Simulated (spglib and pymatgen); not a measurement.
# Ba2ReNiO6 in Fm-3m

Space group Fm-3m (No. 225); a = 8.156 Å, b = 8.156 Å, c = 8.156 Å, α = 90.00°, β = 90.00°, γ = 90.00°

```json
[
 {"atom": "Ba", "site": "8c", "symmetry": "-43m", "x": "0.2500", "y": "0.2500", "z": "0.2500"},
 {"atom": "Ni", "site": "4a", "symmetry": "m-3m", "x": "0.0000", "y": "0.0000", "z": "0.0000"},
 {"atom": "Re", "site": "4b", "symmetry": "m-3m", "x": "0.5000", "y": "0.5000", "z": "0.5000"},
 {"atom": "O", "site": "24e", "symmetry": "4m.m", "x": "0.0000", "y": "0.0000", "z": "0.2608"}
]
```

**Question.** How many optical modes are there at Γ, of which symmetry, and which show in IR and Raman spectra?

**Answer.** Point group m-3m, 10 atoms in the primitive cell, 30 modes. Γ = A1g + Eg + T1g + 2T2g + 5T1u + T2u. Acoustic: T1u. IR active: 4T1u. Raman active: A1g + Eg + 2T2g. Silent: T1g + T2u. (Labels as in phonopy's character tables, standard setting.)

Structure: Materials Project mp-20286, relaxed with DFT. Worked out with spglib and pymatgen to 0.01 Å.
